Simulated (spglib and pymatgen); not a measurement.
# NbHg3F6 in P-31m

```cif
data_F6Hg3Nb
_chemical_formula_sum 'Nb1 Hg3 F6'
_space_group_name_H-M_alt 'P-31m'
_space_group_IT_number 162
_space_group_name_Hall '-P 3 2'
_cell_length_a 5.12659
_cell_length_b 5.12659
_cell_length_c 7.51630
_cell_angle_alpha 90.000
_cell_angle_beta 90.000
_cell_angle_gamma 120.000
loop_
_atom_site_label
_atom_site_type_symbol
_atom_site_symmetry_multiplicity
_atom_site_Wyckoff_symbol
_atom_site_fract_x
_atom_site_fract_y
_atom_site_fract_z
_atom_site_occupancy
Nb1 Nb 1 a 0.00000 0.00000 0.00000 1
Hg1 Hg 1 b 0.00000 0.00000 0.50000 1
Hg2 Hg 2 d 0.33333 0.66667 0.50000 1
F1 F 6 k 0.30320 0.30320 0.84686 1
```

Problem. Do the factor-group analysis of the Γ-point phonons.

Solution. Point group -3m, 10 atoms in the primitive cell, 30 modes. Γ = 2A1g + 2A2g + 4Eg + A1u + 5A2u + 6Eu. Acoustic: A2u + Eu. IR active: 4A2u + 5Eu. Raman active: 2A1g + 4Eg. Silent: 2A2g + A1u. (Labels as in phonopy's character tables, standard setting.)…

Problem. Can this crystal be polar, piezoelectric or chiral, and how many independent tensor components has it?

Solution. 
| Property | Result |
|---|---|
| Point group | -3m |
| Centre of inversion | yes |
| Chiral (Sohncke) group | no |
| Spontaneous polarisation | forbidden |
| Dielectric tensor | 2 independent; non-zero ε11, ε22, ε33 |
| Piezoelectric tensor | all zero |
| Elastic tensor | 6 independent; non-zero C11, C12, C13, C15, C22, C23, C25, C33, C44, C46, C55, C66 |

(Cartesian frame: a along x, b in the xy plane; Voigt indices.)

Coordinates from mp-28357 of the Materials Project (computed, not measured). (spglib and pymatgen; tolerance 0.01 Å.)
